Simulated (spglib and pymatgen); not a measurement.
This cell was written in a non-standard basis with a shifted origin.

```yaml
crystal:
  lattice:
    - [-6.23419, 3.59931, 4.09168]
    - [2.07806, 3.59931, 0.00000]
    - [-4.15613, 0.00000, 0.00000]
  atoms:
    - { symbol: Ga, position: [0.15759, 0.81859, 0.00616] }
    - { symbol: Ga, position: [0.15759, 0.15192, 0.67283] }
    - { symbol: Ho, position: [0.65759, 0.98525, 0.33949] }
```

Q: Find the space group, the conventional cell and the occupied Wyckoff positions.

A: Hexagonal, point group 6/mmm, Pearson symbol hP3; the primitive cell holds 3 atoms. Sites, in one of the equivalent choices of origin:

Space group P6/mmm (No. 191); a = 4.156 Å, b = 4.156 Å, c = 4.092 Å, α = 90.00°, β = 90.00°, γ = 120.00°

```json
[
 {"atom": "Ho", "site": "1a", "symmetry": "6/mmm", "x": "0.0000", "y": "0.0000", "z": "0.0000"},
 {"atom": "Ga", "site": "2d", "symmetry": "-6m2", "x": "0.3333", "y": "0.6667", "z": "0.5000"}
]
```

Structure: Materials Project mp-1256, relaxed with DFT. (spglib and pymatgen; tolerance 0.01 Å.)
